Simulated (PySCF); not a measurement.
Gas-phase reaction: 2 SiF2(OH)2 + 2 SiHF = 2 SiF3 + 3 H2 + 2 SiO2

Computed with PySCF and rigid-rotor harmonic-oscillator thermochemistry at 1 bar. † marks an energy on the PBE0/def2-TZVP geometry and frequencies; other levels use their own. MP2 and CCSD(T) freeze the core. 6-31G* has spherical d functions here. Open shells (unrestricted): SiF3 (multiplicity 2); the rest are closed-shell singlets. B3LYP is the form with VWN-RPA correlation. No R ln 2 is added for the mirror-image form of SiF2(OH)2. SiF2(OH)2, SiHF: computed as isolated molecules; such fragments, hydroxides, amides, oligomers or adducts are transient or little studied in the gas. MP2 isn't extrapolated to the basis-set limit; its ΔH°(298 K) is 680.4 kJ in def2-SVP and 650.1 kJ in def2-TZVPP. CCSD(T) isn't extrapolated to the basis-set limit; its ΔH°(298 K) is 750.7 kJ in def2-SVP and 729.5 kJ in def2-TZVPP. The harmonic model lacks anharmonicity and excited electronic states, which grow with temperature; levels with a mode under 35 cm⁻¹ are left out. Internal rotation in SiF2(OH)2 is treated as a harmonic vibration of one conformer, which makes the entropy rough. Warning, large T1 diagnostic: SiO2 (CCSD(T)/def2-TZVPP†).

| level | ΔE electronic, kJ | ΔH°(298 K), kJ | ΔS°(298 K), J/K | ΔG°(1600 K), kJ |
|---|---|---|---|---|
| B3LYP/6-31G* | 724 | 675 | 292 | 197 |
| B3LYP/def2-TZVP† | 721 | 671 | 291 | 196 |
| CCSD(T)/def2-TZVPP† | 780 | 729 | 291 | 255 |
| MP2/def2-SVP† | 731 | 680 | 291 | 206 |
| MP2/def2-TZVPP† | 701 | 650 | 291 | 176 |
| PBE/def2-TZVP† | 662 | 611 | 291 | 137 |
| ωB97M-V/def2-TZVP† | 812 | 762 | 291 | 287 |
| ωB97X-V/def2-TZVP† | 796 | 746 | 291 | 271 |
ΔH° is lowest at PBE/def2-TZVP† and highest at ωB97M-V/def2-TZVP†. No reference value is set beside these.
